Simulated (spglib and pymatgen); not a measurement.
Space group P4₂/nmc, origin choice 1 (No. 137); a = b = 3.4874 Å, c = 11.3804 Å, α = β = γ = 90.00°

```
atom  site  symmetry       x       y       z
----  ----  --------  ------  ------  ------
Ge      2b      -4m2  0.0000  0.0000  0.5000
S       4d      2mm.  0.5000  0.0000  0.1235
```

**Question.** List all atoms of the conventional cell.

**Answer.** 6 atoms, in fractional coordinates:

```json
[
 {"atom": "Ge", "x": "0.0000", "y": "0.0000", "z": "0.5000"},
 {"atom": "Ge", "x": "0.5000", "y": "0.5000", "z": "0.0000"},
 {"atom": "S", "x": "0.0000", "y": "0.5000", "z": "0.3765"},
 {"atom": "S", "x": "0.0000", "y": "0.5000", "z": "0.8765"},
 {"atom": "S", "x": "0.5000", "y": "0.0000", "z": "0.1235"},
 {"atom": "S", "x": "0.5000", "y": "0.0000", "z": "0.6235"}
]
```

The structure is the DFT-relaxed one (GGA, GGA+U or r2SCAN) of Materials Project entry mp-1071032. (spglib and pymatgen; tolerance 0.01 Å.)
